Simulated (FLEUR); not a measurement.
# Ce2SeN2: which magnetic order is lowest, part 2 of 3

Wanted: the moments of Ce2SeN2 and the energy of each order that was tried.

FLEUR MaX-R8.1; PBE with U = 6 eV on Ce f; all-electron FLAPW, Dirac cores, scalar-relativistic bands.

So far. Step 2 (Start 1: ferro ++): After 36 cycles the seed has died away: no moment is left.

**3. Order 2, typed as antiferro +-**

Another pattern of signs weighs the neighbour shells otherwise.

inp.xml reads:

```
<?xml version="1.0" encoding="UTF-8" standalone="no"?>
<fleurInput fleurInputVersion="0.39">
   <comment>
      Ce2SeN2
   </comment>
   <calculationSetup>
      <cutoffs Kmax="3.95" Gmax="11.9" GmaxXC="11.9" numbands="0"/>
      <scfLoop itmax="130" minDistance="0.0001" maxIterBroyd="15" imix="Anderson" alpha="0.05" precondParam="0.0" spinf="2.0" sdNocoIR="T"/>
      <coreElectrons ctail="T" frcor="F" kcrel="0" coretail_lmax="0"/>
      <xcFunctional name="pbe" relativisticCorrections="F"/>
      <magnetism jspins="2"/>
      <soc l_soc="F" theta="0.0" phi="0.0" spav="F"/>
      <expertModes spex="0" secvar="F"/>
      <geometryOptimization l_f="F" forcealpha="1.0" forcemix="BFGS" epsdisp="0.00001" epsforce="0.00001"/>
      <ldaU l_linMix="F" mixParam="0.05" spinf="1.0"/>
   </calculationSetup>
   <cell>
      <bzIntegration valenceElectrons="50.0" mode="hist" fermiSmearingEnergy="0.00293995">
         <kPointListSelection listName="default-1"/>
         <xi:include xmlns:xi="http://www.w3.org/2001/XInclude" href="kpts.xml"> </xi:include>
      </bzIntegration>
      <xi:include xmlns:xi="http://www.w3.org/2001/XInclude" href="sym.xml"> </xi:include>
      <bulkLattice scale="1.0">
         <bravaisMatrix>
            <row-1>    7.4240544257423782    -0.0000000000377945     0.0000000000000000</row-1>
            <row-2>   -3.7120272128522918     6.4294197317904844     0.0000000000000000</row-2>
            <row-3>    0.0000000000000000     0.0000000000000000    13.1949246226793537</row-3>
         </bravaisMatrix>
      </bulkLattice>
   </cell>
   <atomSpecies>
      <species name="Cerium (Ce1.000" element="Ce" atomicNumber="58">
         <mtSphere radius="2.69" gridPoints="889" logIncrement="0.015"/>
         <atomicCutoffs lmax="10" lnonsphr="8"/>
         <electronConfig flipSpins="F">
            <coreConfig>(1s1/2) (2s1/2) (2p1/2) (2p3/2) (3s1/2) (3p1/2) (3p3/2) (4s1/2) (3d3/2) (3d5/2) (4p1/2) (4p3/2) (4d3/2) (4d5/2)</coreConfig>
            <valenceConfig>(5s1/2) (5p1/2) (5p3/2) (6s1/2) (5d3/2) (5d5/2) (4f5/2) (4f7/2)</valenceConfig>
            <stateOccupation state="(5d3/2)" spinUp="0.2" spinDown="0.2"/>
            <stateOccupation state="(5d5/2)" spinUp="0.3" spinDown="0.3"/>
            <stateOccupation state="(4f5/2)" spinUp="0.4285714285714" spinDown="0.0"/>
            <stateOccupation state="(4f7/2)" spinUp="0.5714285714286" spinDown="0.0"/>
         </electronConfig>
         <energyParameters s="6" p="6" d="5" f="4"/>
         <ldaU l="3" U="6.0" J="0.0" l_amf="F"/>
         <lo type="SCLO" l="0" n="5" eDeriv="0"/>
         <lo type="SCLO" l="1" n="5" eDeriv="0"/>
      </species>
      <species name="Cerium (Ce-1.000" element="Ce" atomicNumber="58">
         <mtSphere radius="2.69" gridPoints="889" logIncrement="0.015"/>
         <atomicCutoffs lmax="10" lnonsphr="8"/>
         <electronConfig flipSpins="F">
            <coreConfig>(1s1/2) (2s1/2) (2p1/2) (2p3/2) (3s1/2) (3p1/2) (3p3/2) (4s1/2) (3d3/2) (3d5/2) (4p1/2) (4p3/2) (4d3/2) (4d5/2)</coreConfig>
            <valenceConfig>(5s1/2) (5p1/2) (5p3/2) (6s1/2) (5d3/2) (5d5/2) (4f5/2) (4f7/2)</valenceConfig>
            <stateOccupation state="(5d3/2)" spinUp="0.2" spinDown="0.2"/>
            <stateOccupation state="(5d5/2)" spinUp="0.3" spinDown="0.3"/>
            <stateOccupation state="(4f5/2)" spinUp="0.0" spinDown="0.4285714285714"/>
            <stateOccupation state="(4f7/2)" spinUp="0.0" spinDown="0.5714285714286"/>
         </electronConfig>
         <energyParameters s="6" p="6" d="5" f="4"/>
         <ldaU l="3" U="6.0" J="0.0" l_amf="F"/>
         <lo type="SCLO" l="0" n="5" eDeriv="0"/>
         <lo type="SCLO" l="1" n="5" eDeriv="0"/>
      </species>
      <species name="Selenium (Se)" element="Se" atomicNumber="34">
         <mtSphere radius="2.8" gridPoints="925" logIncrement="0.014"/>
         <atomicCutoffs lmax="10" lnonsphr="8"/>
         <electronConfig flipSpins="F">
            <coreConfig>(1s1/2) (2s1/2) (2p1/2) (2p3/2) (3s1/2) (3p1/2) (3p3/2)</coreConfig>
            <valenceConfig>(4s1/2) (3d3/2) (3d5/2) (4p1/2) (4p3/2)</valenceConfig>
            <stateOccupation state="(4p1/2)" spinUp="0.666667" spinDown="0.666667"/>
            <stateOccupation state="(4p3/2)" spinUp="1.333333" spinDown="1.333333"/>
         </electronConfig>
         <energyParameters s="4" p="4" d="3" f="4"/>
      </species>
      <species name="Nitrogen (N)" element="N" atomicNumber="7">
         <mtSphere radius="1.52" gridPoints="503" logIncrement="0.021"/>
         <atomicCutoffs lmax="6" lnonsphr="4"/>
         <electronConfig flipSpins="F">
            <coreConfig>(1s1/2)</coreConfig>
            <valenceConfig>(2s1/2) (2p1/2) (2p3/2)</valenceConfig>
            <stateOccupation state="(2p1/2)" spinUp="0.500000" spinDown="0.500000"/>
            <stateOccupation state="(2p3/2)" spinUp="1.000000" spinDown="1.000000"/>
         </electronConfig>
         <energyParameters s="2" p="2" d="3" f="4"/>
      </species>
   </atomSpecies>
   <atomGroups>
      <atomGroup species="Cerium (Ce1.000">
         <relPos label="                   1">-1.000/3.000 1.000/3.000 -.2969017300</relPos>
         <force calculate="T" relaxXYZ="TTT"/>
      </atomGroup>
      <atomGroup species="Cerium (Ce-1.000">
         <relPos label="                   2">1.000/3.000 -1.000/3.000 .2969017300</relPos>
         <force calculate="T" relaxXYZ="TTT"/>
      </atomGroup>
      <atomGroup species="Selenium (Se)">
         <relPos label="                   3">.0000000000 .0000000000 .0000000000</relPos>
         <force calculate="T" relaxXYZ="TTT"/>
      </atomGroup>
      <atomGroup species="Nitrogen (N)">
         <relPos label="                   4">-1.000/3.000 1.000/3.000 .3757005500</relPos>
         <force calculate="T" relaxXYZ="TTT"/>
      </atomGroup>
      <atomGroup species="Nitrogen (N)">
         <relPos label="                   5">1.000/3.000 -1.000/3.000 -.3757005500</relPos>
         <force calculate="T" relaxXYZ="TTT"/>
      </atomGroup>
   </atomGroups>
   <output dos="F" band="F" slice="F">
      <bandDOS minEnergy="-.5*Htr" maxEnergy="0.5*Htr" sigma="0.015" storeEVData="T"/>
      <plotting iplot="0" polar="F">
         <plot TwoD="T" vec1="  1.0  0.0  0.0" vec2="  0.0  1.0  0.0" vec3="  0.0  0.0  1.0" zero="  0.0  0.0  0.0" file="plot"/>
      </plotting>
      <moessbauerParams electricFieldGradient="F" isomerShift="F" coreHyperfine="F" valenceHyperfine="F"/>
   </output>
</fleurInput>
```

crystal.txt reads:

```
Ce2SeN2
&input film=F cartesian=F /
3.92864041466  -0.00000000002  0.00000000000
-1.96432020732  3.40230240144  0.00000000000
0.00000000000  0.00000000000  6.98245341000
1.8897261246
1.0 1.0 1.0

5
58 0.66666666667  0.33333333333  0.70309827000 : 1.000
58 0.33333333333  0.66666666667  0.29690173000 : -1.000
34 0.00000000000  0.00000000000  0.00000000000
7 0.66666666667  0.33333333333  0.37570055000
7 0.33333333333  0.66666666667  0.62429945000

&kpt div1=6 div2=6 div3=6 gamma=T /
```

Command:

```bash
OMP_NUM_THREADS=1 inpgen -f crystal.txt > inpgen.log  # inp.xml is then edited as shown
OMP_NUM_THREADS=1 mpirun -n 2 fleur_MPI > fleur.log
```

The program printed:

```text
[banner, memory and clock lines left out]
Welcome to FLEUR        (www.flapw.de)
      MaX-Release 8.1          (www.max-centre.eu)

 ========== k-point set info ==========
 Selected k-point list: default-1
 k-point list type: mesh
 6 x 6 x 6
 Number of k points: 34

 ------------Calculation Setup---------------------------
 Number of PE/node        :            2
 Number of OMP-threads    :            1
 k-points in parallel     :            2
 pe's per k-point         :            1
 No of k-point loops      :           17
 Eigenvalue solver        :       lapack
 Number of basis functions:          707
 Approximate size of matrices (H+S) per k-point:         0.015 GB
 Iteration:     1   Distance:      26.32579689 me/bohr^3
 Iteration:     2   Distance:      21.98646712 me/bohr^3
 Iteration:     3   Distance:      21.30846389 me/bohr^3
 Iteration:     4   Distance:      41.45071219 me/bohr^3
 Iteration:     5   Distance:      68.32521889 me/bohr^3
 Iteration:     6   Distance:      62.80926805 me/bohr^3
 Invalid elements in DFT+U matrix after mixing:
 Reset of history
 Iteration:     7   Distance:      60.59486657 me/bohr^3
 Iteration:     8   Distance:      60.78647410 me/bohr^3
 Iteration:     9   Distance:      27.59567583 me/bohr^3
 Iteration:    10   Distance:      13.03424972 me/bohr^3
[... 21 iterations left out ...]
 Iteration:    32   Distance:       0.00568246 me/bohr^3
 Iteration:    33   Distance:       0.00343508 me/bohr^3
 Iteration:    34   Distance:       0.00219412 me/bohr^3
 Iteration:    35   Distance:       0.00146374 me/bohr^3
 Iteration:    36   Distance:       0.00106882 me/bohr^3
 Iteration:    37   Distance:       0.00075552 me/bohr^3
 Iteration:    38   Distance:       0.00030767 me/bohr^3
 Iteration:    39   Distance:       0.00022751 me/bohr^3
 Iteration:    40   Distance:       0.00017699 me/bohr^3
 Iteration:    41   Distance:       0.00009221 me/bohr^3

 ********************************************************************
 Run finished successfully
 Stop message:
   all done
 ********************************************************************

--- out.xml (last complete iteration) ---
<iteration numberForCurrentRun="   41" overallNumber="   41">
         [... left out ...]
         <bandgap value="1.2547506589" units="eV"/>
         <sumValenceSingleParticleEnergies value="-15.5279879157" units="Htr"/>
         <FermiEnergy value="0.3867423444" units="Htr"/>
         <valenceDensity>
            <mtCharges spin="1">
               <mtCharge atomType="1" total="4.7622511" s="1.0354136" p="2.8749774" d="0.5202567" f="0.3160346"/>
               <mtCharge atomType="2" total="4.7622494" s="1.0354136" p="2.8749774" d="0.5202565" f="0.3160333"/>
               <mtCharge atomType="3" total="7.8283712" s="0.8994506" p="1.9071588" d="5.0093087" f="0.0090576"/>
               <mtCharge atomType="4" total="1.8342612" s="0.6333552" p="1.1963845" d="0.0038921" f="0.0005372"/>
               <mtCharge atomType="5" total="1.8342601" s="0.6333551" p="1.1963835" d="0.0038921" f="0.0005372"/>
            </mtCharges>
            <mtCharges spin="2">
               <mtCharge atomType="1" total="4.7622496" s="1.0354136" p="2.8749774" d="0.5202565" f="0.3160334"/>
               <mtCharge atomType="2" total="4.7622509" s="1.0354136" p="2.8749774" d="0.5202567" f="0.3160345"/>
               <mtCharge atomType="3" total="7.8283712" s="0.8994506" p="1.9071588" d="5.0093087" f="0.0090576"/>
               <mtCharge atomType="4" total="1.8342601" s="0.6333551" p="1.1963835" d="0.0038921" f="0.0005372"/>
               <mtCharge atomType="5" total="1.8342612" s="0.6333552" p="1.1963845" d="0.0038921" f="0.0005372"/>
            </mtCharges>
            <spinDependentCharge spin="1" total="25.0000000" interstitial="3.9786070" mtSpheres="21.0213930"/>
            <spinDependentCharge spin="2" total="25.0000000" interstitial="3.9786070" mtSpheres="21.0213930"/>
            <totalCharge value="50.0000000000"/>
         </valenceDensity>
         [... left out ...]
         <magneticMomentsInMTSpheres units="muBohr">
            <globalMagMoment atomType="1" vec="0.00000   0.00000   0.00000"/>
            <localMagMoment atomType="1" vec="0.00000   0.00000   0.00000"/>
            <globalMagMoment atomType="2" vec="0.00000   0.00000   0.00000"/>
            <localMagMoment atomType="2" vec="0.00000   0.00000   0.00000"/>
            <globalMagMoment atomType="3" vec="0.00000   0.00000   0.00000"/>
            <localMagMoment atomType="3" vec="0.00000   0.00000   0.00000"/>
            <globalMagMoment atomType="4" vec="0.00000   0.00000   0.00000"/>
            <localMagMoment atomType="4" vec="0.00000   0.00000   0.00000"/>
            <globalMagMoment atomType="5" vec="0.00000   0.00000   0.00000"/>
            <localMagMoment atomType="5" vec="0.00000   0.00000   0.00000"/>
         </magneticMomentsInMTSpheres>
         [... left out ...]
         <totalEnergy value="   -20270.6226760785" units="Htr">
            <sumOfEigenvalues value="   -12399.5765868647">
               <coreElectrons value="-12384.0485989491"/>
               <valenceElectrons value="-15.5279879157"/>
            </sumOfEigenvalues>
            <densityCoulombPotentialIntegral value="-33339.5790157317"/>
            <densityEffectivePotentialIntegral value="-34020.9068815146"/>
            <chargeDenXCDenIntegral value="-522.1690453304"/>
            <FockExchangeEnergyValence value="0.0000000000"/>
            <FockExchangeEnergyCore value="0.0000000000"/>
         [... left out ...]
            <dftUCorrection value="-0.0069793710"/>
            <tkbTimesEntropy value="0.0000001890"/>
            <freeEnergy value="-20270.6226762675"/>
            <extrapolationTo0K value="-20270.6226761730"/>
         </totalEnergy>
         [... left out ...]
         <ldaUDensityMatrixConvergence>
            <distance spin="1" distance="0.000003"/>
            <distance spin="2" distance="0.000003"/>
         </ldaUDensityMatrixConvergence>
         <densityConvergence units="me/bohr^3">
            <chargeDensity spin="1" distance="0.0000518728"/>
            <chargeDensity spin="2" distance="0.0000524740"/>
            <overallChargeDensity distance="0.0000922117"/>
            <spinDensity distance="0.0000488426"/>
         </densityConvergence>
      </iteration>
```

It took 11 min on 2 MPI ranks of Arm Neoverse V1, shared host; peak memory 0.3 GiB; 23 min of CPU time.

The spin moment in the muffin-tin sphere vanishes on all atoms.

Read from the output:

```yaml
free_energy: -551591.7431 eV
program_s_band_gap_on_this_mesh_in_a_metal_only_a_level_spacing: 1.255 eV
final_state: non-magnetic
```

The moments were lost under the U: either the shell is closed or low-spin here, or a magnetic state was missed.

It ends in the same state without moments as the first start; the 0.077 meV a seeded atom between them is numerical noise.

(Continued in part 3 of 3.)

[Logs and program files are shortened in this print: banners, set-up blocks, solver, clock and traceback lines can be left out without a mark of their own.]

[Logs are printed without paths, hosts, clocks, repeated set-up lines and the standing remarks that a program may print on its own settings, such as how far it seeks lower states.]

[Hosts, paths, dates, database ids (printed as entryN), source tags and the programs' standing remarks are cut or masked in the printed files.]

[Where a cell is said to come from a database of computed structures, the database is the Materials Project.]
